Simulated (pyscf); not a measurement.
PySCF, gas phase, ωB97X-D3(BJ)/def2-SVP geometries.

Task: What is the homolytic dissociation enthalpy (298 K, ωB97M-D3(BJ)/def2-TZVP) of the N–Si bond of H₃C–N(CH₃)–SiH₂–OH (SMILES CN(C)[SiH2]O), to H₃C–N•–CH₃ + HO–SiH₂•?

Result: N–Si to H₃C–N•–CH₃ + HO–SiH₂•: 97.0 kcal/mol. The 7 functionals that were run give +87.6 (r²SCAN) to +97.8 kcal/mol (M06-2X). H₃C–N•–CH₃ lies 10.2 kcal/mol over its isomer H₃C–CH•–NH₂, and others may lie lower still (electronic energy, ωB97M-D3(BJ)). Other isomers of HO–SiH₂• were not searched in full and may lie lower.
